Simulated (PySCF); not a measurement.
Ligands exchanged one at a time, Sn Br-C2H5. All species are isolated molecules in the gas phase. One relaxed conformer stands for each flexible species; it need not be the lowest. Strings in code marks are SMILES.

The HOMO from two functionals at the same geometries (B3LYP-D3(BJ)/def2-SVP), both in PySCF: PBE-D3(BJ)/def2-TZVP and B3LYP-D3(BJ)/def2-TZVP. B3LYP has the VWN-RPA correlation part, as in Gaussian. 

```csv
species,PBE-D3(BJ)/def2-TZVP (eV)
0 of 4 Br replaced by C2H5 (`[Br][Sn]([Br])([Br])[Br]`),-7.61
1 of 4 Br replaced by C2H5 (`C[CH2][Sn]([Br])([Br])[Br]` (C–C–Sn–Br torsion 60°)),-7.13
"2 of 4 Br replaced by C2H5 (`C[CH2][Sn]([Br])([Br])[CH2]C` (C–C–Sn–Br torsion 165°, Br–Sn–C–C torsion -58°))",-6.53
4 of 4 Br replaced by C2H5,-5.83
```

**Question.** What does B3LYP-D3(BJ)/def2-TZVP give for each?

**Answer.** 
- 0 of 4 Br replaced by C2H5 (`[Br][Sn]([Br])([Br])[Br]`): -8.64
- 1 of 4 Br replaced by C2H5 (`C[CH2][Sn]([Br])([Br])[Br]` (C–C–Sn–Br torsion 60°)): -8.11
- 2 of 4 Br replaced by C2H5 (`C[CH2][Sn]([Br])([Br])[CH2]C` (C–C–Sn–Br torsion 165°, Br–Sn–C–C torsion -58°)): -7.47
- 4 of 4 Br replaced by C2H5: -6.77
Over these rows, drawn at random from the members with no instability flagged (it was tested for open shells, ions and some series alone), PBE minus B3LYP-D3(BJ): mean +0.97 eV, from +0.94 eV to +1.03 eV.
